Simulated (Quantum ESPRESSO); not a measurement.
Field gradients of Li3PO4 from PBE PAW (JTH datasets; density from pw.x of a modified build of Quantum ESPRESSO, gradients reconstructed from it by a script), 22.5 Ha, k-mesh 4×5×5 through Γ:

```xyz
16
Lattice="6.0575 0.0000 0.0000 0.0000 5.2020 0.0000 0.0000 0.0000 4.8134" Properties=species:S:1:pos:R:3 pbc="T T T"
Li     0.0000     4.3808     2.4535
Li     3.0287     0.8212     0.0468
Li     1.5236     1.7048     2.4503
Li     1.5051     3.4972     0.0436
Li     4.5338     1.7048     2.4503
Li     4.5524     3.4972     0.0436
P      3.0287     4.2939     2.4114
P      0.0000     0.9081     0.0047
O      4.7933     1.6293     0.5196
O      4.2929     3.5727     2.9263
O      1.2642     1.6293     0.5196
O      1.7645     3.5727     2.9263
O      3.0287     0.5539     2.9028
O      0.0000     4.6481     0.4961
O      3.0287     4.2647     0.8719
O      0.0000     0.9373     3.2786
```
Geometry: a computed entry of the Materials Project; it was not checked against measured cells. It is Li3PO4 in Pmn2₁; whether this form has been observed was not checked. Stability against distortions was not tested. Forces on the atoms reach 0.71 eV/Å at this level.

Vzz is the sum of three terms, each taken along its main axis: the smooth valence density, the ions (nucleus and frozen core) with the augmentation charges of all other spheres, and the all-electron minus smooth density in the atom's own sphere. The split hangs on the datasets.  Cores are frozen. Against all-electron runs on small test molecules, this scheme's |Vzz| missed by −2 to +6 % on O.

```json
[
 {"site": "O1 (atoms 9, 10, 11, 12)", "smooth valence density": "-0.211", "ions and other spheres": "0.440", "own sphere": "[?]", "Vzz (a.u.)": "[?]"},
 {"site": "O2 (atoms 13, 14)", "smooth valence density": "-0.189", "ions and other spheres": "0.421", "own sphere": "[?]", "Vzz (a.u.)": "[?]"},
 {"site": "O3 (atoms 15, 16)", "smooth valence density": "-0.238", "ions and other spheres": "0.469", "own sphere": "[?]", "Vzz (a.u.)": "[?]"}
]
```

### Question
What belongs in the gaps?

### Answer

- O1 (atoms 9, 10, 11, 12), own sphere: 0.633
- O1 (atoms 9, 10, 11, 12), Vzz (a.u.): 0.863
- O2 (atoms 13, 14), own sphere: 0.639
- O2 (atoms 13, 14), Vzz (a.u.): 0.871
- O3 (atoms 15, 16), own sphere: 0.634
- O3 (atoms 15, 16), Vzz (a.u.): 0.865
